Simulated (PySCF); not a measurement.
Gas-phase reaction: 3 GeF₂ + 6 H ⇌ 2 GeHF₃ + GeH₄

Computed with PySCF and rigid-rotor harmonic-oscillator thermochemistry at 1 bar. † marks an energy on the PBE0/def2-TZVP geometry and frequencies; other levels use their own. MP2 freezes the core. Open shells (unrestricted): H (multiplicity 2); the rest are closed-shell singlets. Ge: all electrons, no relativistic terms. GeHF₃: computed as isolated molecules; such fragments, hydroxides, amides, oligomers or adducts are transient or little studied in the gas. MP2 isn't extrapolated to the basis-set limit.

```tsv
level	ΔH°(298 K), kJ
M06-2X/def2-TZVP†	-1437
MP2/def2-TZVPP†	[?]
PBE/def2-SVP	-1339
PBE/def2-TZVP†	[?]
PBE0/def2-TZVP	-1390
```

Question: What belongs in the gaps?

Answer: 
- MP2/def2-TZVPP†, ΔH°(298 K), kJ: -1423
- PBE/def2-TZVP†, ΔH°(298 K), kJ: -1319
